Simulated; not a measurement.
Quick settings and what they miss: GaAsPd₅ (P1, 7 atoms in the cell)

Self-consistent single point.

```
CELL_PARAMETERS angstrom
      3.96018     0.00000     0.00000
      0.00000     3.96018     0.00000
      0.00000     0.00000     6.89500
ATOMIC_POSITIONS crystal
  Ga 0.48823 0.49448 0.00915
  As 0.97750 0.98985 0.51176
  Pd 0.00144 0.50809 0.28952
  Pd 0.97734 0.49168 0.71824
  Pd 0.51928 0.99840 0.26700
  Pd 0.50785 0.99432 0.70438
  Pd 0.02836 0.02317 0.99995
```

Level of theory: PBEsol, PAW files made with PBE (plane waves).

Base settings: basis.ecutwfc = 420 eV; kpoints.mp_grid.grid = 6 6 4; hamiltonian.xc = pbesol; hamiltonian.pseudopotentials = {kind: paw} (the program's default PAW files); scf.occupations.method = gaussian; scf.occupations.width = 0.05 eV.

Tight run (finer mesh or higher cutoff; not a proven limit): basis.ecutwfc: 420 eV → 590 eV; kpoints.mp_grid.grid: 6 6 4 → 9 9 6; scf.convergence.dr2_threshold: default (1e-07 eV) → 1e-09 eV. It gave Fermi level (on the code's own zero) 17.40 eV; pressure -1.53 GPa; largest force (vector length) 2.115 eV/Å.

Quick runs, as changes from the base:
- A: the base itself
- B: basis.ecutwfc: 420 eV → 335 eV; kpoints.mp_grid.grid: 6 6 4 → 2 2 2; scf.convergence.dr2_threshold: default (1e-07 eV) → 0.0001 eV
- C: basis.ecutwfc: 420 eV → 335 eV; kpoints.mp_grid.grid: 6 6 4 → 6 6 6; scf.occupations.method: gaussian → methfessel_paxton; scf.occupations.width: 0.05 eV → 0.272 eV; kpoints.mp_grid.shift: default → 0.5 0.5 0.5; scf.convergence.dr2_threshold: default (1e-07 eV) → 0.0001 eV
- D: basis.ecutwfc: 420 eV → 210 eV; kpoints.mp_grid.grid: 6 6 4 → 2 2 2; scf.occupations.method: gaussian → fermi_dirac; scf.occupations.width: 0.05 eV → 0.272 eV; scf.convergence.dr2_threshold: default (1e-07 eV) → 0.0001 eV
- E: basis.ecutwfc: 420 eV → 295 eV; kpoints.mp_grid.grid: 6 6 4 → 4 4 4; scf.occupations.width: 0.05 eV → 0.2 eV; kpoints.mp_grid.shift: default → 0.5 0.5 0.5; scf.convergence.dr2_threshold: default (1e-07 eV) → 0.001 eV
- F: basis.ecutwfc: 420 eV → 250 eV; kpoints.mp_grid.grid: 6 6 4 → 3 3 3; scf.occupations.method: gaussian → fermi_dirac; scf.occupations.width: 0.05 eV → 0.272 eV

Energies are extrapolated to zero smearing width, which holds to low order in the width alone.

The count of work is k-points × plane waves × bands × iterations; it is no time. 

Pressures in the table are the program's without its Pulay estimate, at a fixed set of plane waves; the tight run's value above holds the estimate.

The starting cell comes from a database of computed structures (which also holds hypothetical and non-ambient phases and stackings), without a prior relaxation at this level. Its atoms were displaced at random from the sites of space group no. 123. Spin polarisation is off. In the base run, forces exceed 1 eV/Å.

```csv
run,energy less tight (meV/atom),pressure less tight (GPa),largest miss in a force vector (eV/Å),count of work / tight
A,1.1,0.02,0.023,0.16
B,16.1,-2.91,0.298,0.0074
C,20.1,-2.38,0.020,0.10
D,6052.6,-316.19,0.875,0.0035
E,162.7,-16.42,0.056,0.019
F,1232.5,-85.96,0.283,0.0098
```

Among the runs at the tight run's level, the energy misses run from 1.1 to 6052.6 meV/atom.

Keys are those of the program.
